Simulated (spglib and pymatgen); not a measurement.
Here is the system:

```yaml
crystal:
  lattice:
    - [7.43840, 0.00000, 0.00000]
    - [0.00000, 7.43840, 0.00000]
    - [0.00000, 0.00000, 4.41532]
  atoms:
    - { symbol: Pr, position: [0.68034, 0.18034, 0.50000] }
    - { symbol: Pr, position: [0.31966, 0.81966, 0.50000] }
    - { symbol: Pr, position: [0.81966, 0.68034, 0.50000] }
    - { symbol: Pr, position: [0.18034, 0.31966, 0.50000] }
    - { symbol: Mg, position: [0.00000, 0.00000, 0.00000] }
    - { symbol: Mg, position: [0.50000, 0.50000, 0.00000] }
    - { symbol: Si, position: [0.11377, 0.61377, 0.00000] }
    - { symbol: Si, position: [0.88623, 0.38623, 0.00000] }
    - { symbol: Si, position: [0.38623, 0.11377, 0.00000] }
    - { symbol: Si, position: [0.61377, 0.88623, 0.00000] }
```

### Question
Reduce this cell to its standard setting and name the space group.

### Answer
Tetragonal, point group 4/mmm, Pearson symbol tP10; the primitive cell holds 10 atoms. Sites, in one of the equivalent choices of origin:

Space group P4/mbm (No. 127); a = b = 7.438 Å, c = 4.415 Å, α = β = γ = 90.00°

| atom | site | symmetry | x | y | z |
|---|---|---|---|---|---|
| Pr | 4h | m.2m | 0.1803 | 0.3197 | 0.5000 |
| Mg | 2a | 4/m.. | 0.0000 | 0.0000 | 0.0000 |
| Si | 4g | m.2m | 0.3862 | 0.1138 | 0.0000 |

Coordinates from mp-1205589 of the Materials Project (computed, not measured). (spglib and pymatgen; tolerance 0.01 Å.)
